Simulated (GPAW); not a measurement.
**Input and output of a self-consistent single point for SrHI (P1, 6 atoms in the cell) (GPAW)**

Method: LDA (Perdew-Wang 92), GPAW PAW datasets LDA (gpaw-data 1.0.1) (plane waves; GPAW).

Input as run:

```python
from ase import Atoms
from ase.units import GPa
from gpaw import GPAW, PW, FermiDirac

atoms = Atoms(['Sr', 'Sr', 'H', 'H', 'I', 'I'],
              cell=[[4.289570, 0.000000, 0.000000],
                    [0.000000, 4.289570, 0.000000],
                    [0.000000, 0.000000, 9.097810]],
              scaled_positions=[[-0.004874, 0.496684, 0.141686],
                                [0.499120, -0.000089, 0.854158],
                                [0.509181, 0.498416, 0.000641],
                                [-0.004161, 0.002353, 0.001084],
                                [-0.000362, 0.500688, 0.685053],
                                [0.501096, 0.001948, 0.317378]],
              pbc=True)

calc = GPAW(mode=PW(850),
            xc='LDA',
            kpts={'size': (4, 4, 2), 'gamma': True},
            occupations=FermiDirac(0.0),
            nbands=-6,
            convergence={'density': 1e-05, 'energy': 1e-05, 'bands': -4},
            symmetry={'symmorphic': False, 'tolerance': 0.0005},
            maxiter=150)

atoms.calc = calc

energy = atoms.get_potential_energy()
print('Energy (eV):', round(energy, 6))
forces = atoms.get_forces()
print('Forces (eV/Ang):')
print(forces.round(5))
stress = atoms.get_stress()
print('Stress (GPa, Voigt):', (stress / GPa).round(4))
```

Log, with long lists cut:

```
Input parameters:
  convergence: {bands: -4,
                density: 1e-05,
                energy: 1e-05}
  kpts: {gamma: True,
         size: (4, 4, 2)}
  maxiter: 150
  mode: {ecut: 850.0,
         name: pw}
  nbands: -6
  occupations: {fixmagmom: False,
                name: fermi-dirac,
                width: 0.0}
  symmetry: {symmorphic: False,
             tolerance: 0.0005}

species:
  Sr:
    name: Strontium
    Z: 38.0
    valence: 10
    core: 28
    charge: 0.0
    file: Sr.LDA.gz

    # Using partial waves for Sr as LCAO basis

  H:
    name: Hydrogen
    Z: 1.0
    valence: 1
    core: 0
    charge: 0.0
    file: H.LDA.gz

    # Using partial waves for H as LCAO basis

  I:
    name: Iodine
    Z: 53.0
    valence: 7
    core: 46
    charge: 0.0
    file: I.LDA.gz

    # Using partial waves for I as LCAO basis

Reference energy: -559584.698501  # eV

Spin-paired calculation

Convergence criteria:
 Maximum [total energy] change in last 3 cyles: 1e-05 eV / valence electron
 Maximum integral of absolute [dens]ity change: 1e-05 electrons / valence electron
 Maximum integral of absolute [eigenst]ate change: 4e-08 eV^2 / valence electron
 Maximum number of scf [iter]ations: 150

Symmetries present (total): 1
Symmetries with fractional translations: 0
32 k-points: 4 x 4 x 2 Monkhorst-Pack grid + [1/8,1/8,1/4]
20 k-points in the irreducible part of the Brillouin zone
       k-points in crystal coordinates                weights
   0:     0.00000000    0.00000000    0.00000000          1/32
   1:     0.00000000    0.00000000    0.50000000          1/32
   2:     0.00000000    0.25000000    0.00000000          2/32
   [... 7 lines left out ...]
          ...
  19:     0.50000000    0.50000000    0.50000000          1/32

Wave functions: Plane wave expansion
  Cutoff energy: 850.000 eV
  Number of coefficients (min, max): 9391, 9504
  Pulay-stress correction: 0.000000 eV/Ang^3 (de/decut=0.000000)

Occupation numbers: # Zero width

Eigensolver

Densities:
  Coarse grid: 30*30*63 grid
  Fine grid: 60*60*126 grid
  Total Charge: 0.000000

Density mixing:
  Method: separate
  Backend: pulay
  Linear mixing parameter: 0.05
  old densities: 5
  Damping of long wavelength oscillations: 50

Hamiltonian:
  XC and Coulomb potentials evaluated on a 60*60*126 grid
  External potential:
    NoExternalPotential

Number of atoms: 6
Number of atomic orbitals: 20
Number of bands in calculation: 24
Number of valence electrons: 36
Bands to converge: 20

Density initialized from atomic densities
  20 bands from LCAO basis set
  4 bands from random numbers

Atomic positions and initial magnetic moments

Positions:
   0 Sr    -0.020907    2.130561    1.289032    ( 0.0000,  0.0000,  0.0000)
   1 Sr     2.141010   -0.000382    7.770967    ( 0.0000,  0.0000,  0.0000)
   2 H      2.184168    2.137990    0.005832    ( 0.0000,  0.0000,  0.0000)
   3 H     -0.017849    0.010093    0.009862    ( 0.0000,  0.0000,  0.0000)
   4 I     -0.001553    2.147736    6.232482    ( 0.0000,  0.0000,  0.0000)
   5 I      2.149486    0.008356    2.887445    ( 0.0000,  0.0000,  0.0000)

Unit cell:
           periodic     x           y           z      points  spacing
  1. axis:    yes    4.289570    0.000000    0.000000    30     0.1430
  2. axis:    yes    0.000000    4.289570    0.000000    30     0.1430
  3. axis:    yes    0.000000    0.000000    9.097810    63     0.1444

  Lengths:   4.289570   4.289570   9.097810
  Angles:   90.000000  90.000000  90.000000

Effective grid spacing dv^(1/3) = 0.1435

     iter     time        total  log10-change:
                         energy   eigst   dens
iter:   1 --:--:--   -23.373690   +0.56
iter:   2 --:--:--   -23.200087   -0.23  -1.16
iter:   3 --:--:--   -22.296981   -0.60  -1.20
iter:   4 --:--:--   -22.323439   -1.37  -1.41
iter:   5 --:--:--   -22.163827   -1.63  -1.47
iter:   6 --:--:--   -22.163828   -2.50  -1.80
iter:   7 --:--:--   -22.181252   -2.45  -2.01
iter:   8 --:--:--   -22.160768   -2.33  -2.06
iter:   9 --:--:--   -22.158547   -3.08  -2.63
iter:  10 --:--:--   -22.157846   -1.89  -2.79
iter:  11 --:--:--   -22.157737   -1.83  -3.26
iter:  12 --:--:--   -22.157730c  -2.14  -3.64
iter:  13 --:--:--   -22.157740c  -2.73  -3.72
iter:  14 --:--:--   -22.157722c  -3.44  -3.75
iter:  15 --:--:--   -22.157721c  -4.15  -4.05
iter:  16 --:--:--   -22.157721c  -4.81  -4.20
iter:  17 --:--:--   -22.157720c  -5.54  -4.25
iter:  18 --:--:--   -22.157720c  -6.08  -4.40
iter:  19 --:--:--   -22.157720c  -6.71  -4.61
iter:  20 --:--:--   -22.157720c  -7.05  -4.63
iter:  21 --:--:--   -22.157720c  -7.39  -4.86
iter:  22 --:--:--   -22.157720c  -7.94c -5.08c

Converged after 22 iterations.

Dipole moment: (0.827426, -0.439529, -0.557699) |e|*Ang

Energy contributions relative to reference atoms: (reference = -559584.698501)

Kinetic:        +15.320221
Potential:      -14.109633
External:        +0.000000
XC:             -22.897268
Entropy (-ST):   +0.000000
Local:           -0.471039
SIC:             +0.000000
--------------------------
Free energy:    -22.157720
Extrapolated:   -22.157720

Showing only first 2 kpts
 Kpt  Band  Eigenvalues  Occupancy
  0    16      1.82180    2.00000
  0    17      1.82441    2.00000
  0    18      5.95716    0.00000
  0    19      6.35620    0.00000

  1    16      1.84757    2.00000
  1    17      2.47003    2.00000
  1    18      5.87719    0.00000
  1    19      6.12401    0.00000

Fermi level: 4.03854

Gap: 3.137 eV
Transition (v -> c):
  (s=0, k=1, n=17, [0.00, 0.00, 0.50]) -> (s=0, k=18, n=18, [0.50, 0.50, 0.00])
Direct/indirect transitions are different
Direct gap: 3.407 eV
Transition at: (s=0, k=1, n=17, [0.00, 0.00, 0.50])
Energy (eV): -22.15772

Forces in eV/Ang:
  0 Sr    0.11333    0.06548    0.15972
  1 Sr    0.00303   -0.00432    0.01764
  2 H    -0.12514    0.01019   -0.06001
  3 H     0.03265   -0.04281   -0.06213
  4 I     0.00397   -0.00329    0.18554
  5 I    -0.02782   -0.02521   -0.24058

Stress tensor:
     0.016250    -0.000020    -0.000308
    -0.000020     0.016335    -0.000173
    -0.000308    -0.000173     0.013345
Stress (GPa, Voigt): [ 2.6035  2.6172  2.1381 -0.0277 -0.0494 -0.0032]
```

The run converged in 22 iterations. GPAW prints stress with tension positive.

The starting cell comes from a database of computed structures (which also holds hypothetical and non-ambient phases and stackings), without a prior relaxation at this level. Its atoms were displaced at random from the sites of space group no. 129. Spin-orbit coupling is off.

Cost on one core of a shared machine: roughly 3 min.
